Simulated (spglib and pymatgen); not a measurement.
LaSn₂Pd in Cmcm

```cif
data_La4Pd4Sn8
_chemical_formula_sum 'La4 Sn8 Pd4'
_space_group_name_H-M_alt 'Cmcm'
_space_group_IT_number 63
_space_group_name_Hall '-C 2c 2'
_cell_length_a 4.55688
_cell_length_b 19.25882
_cell_length_c 4.63263
_cell_angle_alpha 90.000
_cell_angle_beta 90.000
_cell_angle_gamma 90.000
loop_
_atom_site_label
_atom_site_type_symbol
_atom_site_symmetry_multiplicity
_atom_site_Wyckoff_symbol
_atom_site_fract_x
_atom_site_fract_y
_atom_site_fract_z
_atom_site_occupancy
La1 La 4 c 0.00000 0.10861 0.75000 1
Sn1 Sn 4 c 0.00000 0.25108 0.25000 1
Sn2 Sn 4 c 0.00000 0.54193 0.25000 1
Pd1 Pd 4 c 0.00000 0.67695 0.25000 1
```

Problem. How many optical modes are there at Γ, of which symmetry, and which show in IR and Raman spectra?

Solution. Point group mmm, 8 atoms in the primitive cell, 24 modes. Γ = 4Ag + 4B1g + 4B3g + 4B1u + 4B2u + 4B3u. Acoustic: B1u + B2u + B3u. IR active: 3B1u + 3B2u + 3B3u. Raman active: 4Ag + 4B1g + 4B3g. Silent: none. (Labels as in phonopy's character tables, standard setting.)

Structure: Materials Project mp-978016, relaxed with DFT. (spglib and pymatgen; tolerance 0.01 Å.)
